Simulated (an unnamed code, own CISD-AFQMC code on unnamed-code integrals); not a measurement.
C2H2O, SMILES `C#CO` (charge 0, multiplicity 1).

Cartesian coordinates (Å):
```xyz
5

C      1.0863     0.1395     0.0048
C     -0.0454    -0.1609     0.2559
O     -1.2555    -0.5686     0.5363
H      2.0863     0.4134    -0.2182
H     -1.8717     0.1766     0.5469
```
Charge 0, multiplicity 1.

Frozen-core correlation energies in cc-pVTZ at a geometry from B3LYP-D3(BJ)/def2-TZVP, on an HF energy of -151.72785 Ha (<S^2> = 0.00). Wave-function levels are from the unnamed code, the walk from an own CISD-AFQMC code on the unnamed code integrals (time step 0.005/Ha, trial state from CCSD amplitudes, largest double 0.08).

```json
[
 {"level": "MP2", "correlation energy (mHa)": "-541.5"},
 {"level": "CCSD", "correlation energy (mHa)": "-550.4"},
 {"level": "CCSD(T)", "correlation energy (mHa)": "-575.7"}
]
```

**Question.** What correlation energy does phaseless AFQMC give, and where does it lie among these levels?

**Answer.** -576.2 ± 0.4 mHa (one standard error). AFQMC minus each level: MP2 -34.6 mHa, CCSD -25.8 mHa, CCSD(T) -0.4 mHa.
